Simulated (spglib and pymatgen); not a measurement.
**Yb2Se3: a form to analyse**

Consider the following.

```
CELL_PARAMETERS angstrom
      0.00000     5.93019    14.88845
      3.34031     0.00000    14.88845
      3.34031     5.93019     0.00000
ATOMIC_POSITIONS crystal
  Yb 0.75046 0.75046 0.24954
  Yb 0.24954 0.24954 0.75046
  Yb 0.49954 0.49954 0.00046
  Yb 0.00046 0.00046 0.49954
  Yb 0.09141 0.09141 0.90859
  Yb 0.90859 0.90859 0.09141
  Yb 0.15859 0.15859 0.34141
  Yb 0.34141 0.34141 0.15859
  Se 0.08436 0.57484 0.91360
  Se 0.57484 0.08436 0.42720
  Se 0.42720 0.91360 0.57484
  Se 0.91360 0.42720 0.08436
  Se 0.16564 0.67516 0.33640
  Se 0.67516 0.16564 0.82280
  Se 0.82280 0.33640 0.67516
  Se 0.33640 0.82280 0.16564
  Se 0.06806 0.43194 0.43194
  Se 0.43194 0.06806 0.06806
  Se 0.18194 0.81806 0.81806
  Se 0.81806 0.18194 0.18194
```

**Question.** Find the space group, the conventional cell and the occupied Wyckoff positions.

**Answer.** Orthorhombic, point group mmm, Pearson symbol oF80; the primitive cell holds 20 atoms. Sites, in one of the equivalent choices of origin:

Space group Fddd, origin choice 1 (No. 70); a = 6.6806 Å, b = 11.8604 Å, c = 29.7769 Å, α = 90.00°, β = 90.00°, γ = 90.00°

```tsv
atom	site	symmetry	x	y	z
Yb	16g	..2	0.0000	0.0000	0.2495
Yb	16g	..2	0.0000	0.0000	0.0914
Se	32h	1	0.0058	0.2490	0.5796
Se	16e	2..	0.1819	0.0000	0.0000
```

The structure is the DFT-relaxed one (GGA, GGA+U or r2SCAN) of Materials Project entry mp-7208. Worked out with spglib and pymatgen to 0.01 Å.
